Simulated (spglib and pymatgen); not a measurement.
Space group C2/m (No. 12); a = 16.2458 Å, b = 3.7054 Å, c = 15.1360 Å, α = 90.00°, β = 104.90°, γ = 90.00°

| atom | site | symmetry | x | y | z |
|---|---|---|---|---|---|
| Zr | 2a | 2/m | 0.0000 | 0.0000 | 0.0000 |
| Zr | 2d | 2/m | 0.0000 | 0.5000 | 0.5000 |
| Zr | 4i | m | 0.0700 | 0.5000 | 0.1657 |
| Zr | 4i | m | 0.1950 | 0.0000 | 0.3081 |
| Zr | 4i | m | 0.2944 | 0.5000 | 0.2040 |
| Zr | 4i | m | 0.3385 | 0.0000 | 0.0326 |
| Zr | 4i | m | 0.0028 | 0.0000 | 0.6639 |
| Zr | 4i | m | 0.1793 | 0.0000 | 0.5438 |
| As | 4i | m | 0.1783 | 0.0000 | 0.1086 |
| As | 4i | m | 0.3724 | 0.0000 | 0.5996 |
| As | 4i | m | 0.3700 | 0.0000 | 0.3399 |
| As | 4i | m | 0.0620 | 0.0000 | 0.8503 |

### Question
How many optical modes are there at Γ, of which symmetry, and which show in IR and Raman spectra?

### Answer
Point group 2/m, 22 atoms in the primitive cell, 66 modes. Γ = 20Ag + 10Bg + 12Au + 24Bu. Acoustic: Au + 2Bu. IR active: 11Au + 22Bu. Raman active: 20Ag + 10Bg. Silent: none. (Labels as in phonopy's character tables, standard setting.)

Structure: Materials Project mp-1191610, relaxed with DFT. (spglib and pymatgen; tolerance 0.01 Å.)
